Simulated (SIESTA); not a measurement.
Band structure of MgH₂ (P1, 3 atoms in the cell).

```
CELL_PARAMETERS angstrom
      0.00000     2.38106     2.38106
      2.38106     0.00000     2.38106
      2.38106     2.38106     0.00000
ATOMIC_POSITIONS crystal
  Mg 0.99713 0.01380 0.96316
  H  0.76024 0.76122 0.73891
  H  0.24263 0.22497 0.29792
```

Method of the run: GGA PBEsol, numerical atomic orbitals DZP, PseudoDojo PBEsol standard norm-conserving potentials (rewritten from UPF to PSML) in SIESTA.

Settings: XC.functional = GGA; XC.authors = PBEsol; potentials = PseudoDojo PBEsol standard; PAO.BasisSize = DZP; PAO.EnergyShift = 0.005 Ry; MeshCutoff = 400 Ry; kgrid.MonkhorstPack = 11 11 11; OccupationFunction = FD; ElectronicTemperature = 50 meV; MaxSCFIterations = 150; SCF.Mixer.Method = Broyden; SCF.Mixer.Weight = 0.1; SCF.Mixer.History = 8; SCF.DM.Tolerance = 1.0E-04.

The starting cell comes from a database of computed structures (which also holds hypothetical and non-ambient phases and stackings), without a prior relaxation at this level. Its atoms were displaced at random from the sites of space group no. 225. Values carry the incompleteness of an atom-centred basis.

Levels in eV from the Fermi level, bands 3 to 8:
```tsv
point	3	4	5	6	7	8
Γ	-44.12	-44.12	-10.24	1.03	11.22	12.17
X	-44.13	-44.13	-5.81	-2.36	-0.51	4.95
W	-44.14	-44.12	-4.59	-4.42	0.96	1.22
K	-44.14	-44.13	-5.16	-4.09	0.29	4.44
L	-44.13	-44.12	-5.91	-5.73	7.36	7.85
U	-44.14	-44.12	-5.14	-4.12	0.22	4.52
```

Bands cross the Fermi level along this path, so the cell is metallic at this level.

Higher empty bands are left out: an atom-centred basis made for the valence describes them poorly.
